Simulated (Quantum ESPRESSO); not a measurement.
```
CELL_PARAMETERS angstrom
      4.71394     0.00000     0.00000
     -2.35697     4.08239     0.00000
      0.00000     0.00000     5.07914
ATOMIC_POSITIONS crystal
  Be 0.46149 0.00000 0.33333
  Be 0.00000 0.46149 0.66667
  Be 0.53851 0.53851 0.00000
  F  0.41120 0.27943 0.22496
  F  0.72057 0.13177 0.55829
  F  0.86823 0.58880 0.89163
  F  0.27943 0.41120 0.77504
  F  0.13177 0.72057 0.44171
  F  0.58880 0.86823 0.10837
```
The cell was made here from a computed Materials Project entry: strained by -2 % along the unique axis and by +1 % across it, atoms relaxed (PBE without dispersion, pw.x of a modified build of Quantum ESPRESSO, symmetry kept). The parent is BeF2 in P3₁21; whether this form has been observed was not checked. Stability against distortions was not tested.

A lattice sum over point charges, one formal value an element (Be +2, F -1), with no Sternheimer factor, costs far less than a self-consistent run. Taken along the main axis of each site's self-consistent tensor, it gives:

| site | V along that axis, point charges (a.u.) |
|---|---|
| F (atoms 4, 5, 6, 7, 8, 9) | 0.225 |

### Question
How do the values of the PAW reconstruction of the field gradient on a scalar-relativistic PBE ground state (Quantum ESPRESSO, JTH datasets) compare?

### Answer
| site | Vzz, PAW (a.u.) | PAW over point charges |
|---|---|---|
| F | 1.070 | 4.8 |
  Cores are frozen. Against all-electron runs on small test molecules, this scheme's |Vzz| missed by −6 to +4 % (−29 % in KF) on F.
